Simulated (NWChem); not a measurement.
CF3NOSn; SMILES C(=[N][Sn]([F])([F])[F])=O

```xyz
7

O      0.0955     3.6645    -0.0199
C     -0.2069     2.5451     0.0368
N     -0.6020     1.4013     0.1108
Sn    -0.0066    -0.4768     0.0016
F      0.5593    -0.9338    -1.7612
F     -1.4440    -1.6323     0.4688
F      1.4428    -0.8288     1.1906
```
Atoms are numbered in this order, from 1.

Results from NWChem. All runs use the structure optimised with PBE0/def2-SVP. Not confirmed as a minimum by frequencies. def2 effective core potentials on Sn; no spin-orbit coupling.

For level PBE0/def2-SVP (core potentials):

* **highest occupied level (eV)**: -9.72
* **orbital gap (eV)**: 6.46
* **dipole (D)**: 0.66

### Question
What are these values for level PBE0/STO-3G (all-electron, non-relativistic)?

### Answer
| Quantity | Result |
|---|---|
| highest occupied level (eV) | -5.07 |
| orbital gap (eV) | 7.94 |
| dipole (D) | 1.60 |
